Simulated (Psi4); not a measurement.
HCl₂Ge, charge +1, singlet, at a GFN2-xTB geometry (a state made from the parent by changing its charge).

Here is a job for Psi4.
```
memory 2 GB

molecule mol {
1 1
Cl   -0.529269   -1.753536    0.009501
Ge    0.510236    0.003494    0.016732
Cl   -0.551665    1.746225   -0.038334
H     2.048312    0.012489   -0.045252
}

set {
  basis 6-31g
  reference rks
}

energy('tpss')
print_variables()
```

Problem. What does this run give for the nuclear repulsion energy, number of basis functions, total energy?

Solution. 
| Quantity | Result |
|---|---|
| nuclear repulsion energy | 342.4695 Eh |
| number of basis functions | 57 |
| total energy | -2997.3016 Eh |
